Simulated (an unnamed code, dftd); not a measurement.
Reaction: C3H6O (SMILES CCC=O) → C2H5 (SMILES [CH2]C, doublet) + CHO (SMILES O=[CH], doublet) (the C-C bond breaks)
Each species at its own B3LYP-D3(BJ)/def2-TZVP minimum (unnamed code), one conformer.

Quantity: bond dissociation energy (enthalpy at 298 K, B3LYP-D3(BJ) rigid-rotor harmonic-oscillator terms), in kJ/mol. Open shells are spin-unrestricted; no spin-orbit coupling. Cores are frozen in correlated methods. Rows without X2C or -DK are non-relativistic. CBS(X,Y): correlation extrapolated as X^-3, Hartree-Fock from the larger set. A bracket is a step between two methods taken in the basis named. The functionals are non-relativistic, so their misses hold any scalar relativity. Double hybrids freeze cores in their MP2 part. 'core' is core correlation in cc-pwCVTZ, 'X2C' scalar relativity in cc-pVTZ-DK, both at CCSD(T).

```
level                                                                            program  bond dissociation energy (kJ/mol)  difference against the last row
------------------------------------------------------------------------  --------------  ---------------------------------  -------------------------------
HF/cc-pVDZ                                                                       unnamed                              250.9                           -100.5
PBE-D3(BJ)/def2-TZVPD                                                    unnamed + dftd3                              342.3                             -9.1
PBE-D4/def2-TZVPD                                                        unnamed + dftd4                              342.1                             -9.3
PBE0-D3(BJ)/def2-TZVPD                                                   unnamed + dftd3                              343.8                             -7.6
PBE0-D4/def2-TZVPD                                                       unnamed + dftd4                              343.5                             -7.9
CAM-B3LYP-D4/def2-TZVPD                                                  unnamed + dftd4                              336.0                            -15.4
B2PLYP-D4/def2-TZVPD                                                     unnamed + dftd4                              335.1                            -16.3
CCSDT(Q)/cc-pVDZ                                                                 unnamed                              334.0                            -17.4
CCSD(T)/CBS(cc-pVTZ,cc-pVQZ) + [CCSDT(Q) - CCSD(T)]/cc-pVDZ + core + X2C         unnamed                              351.4                              0.0
```
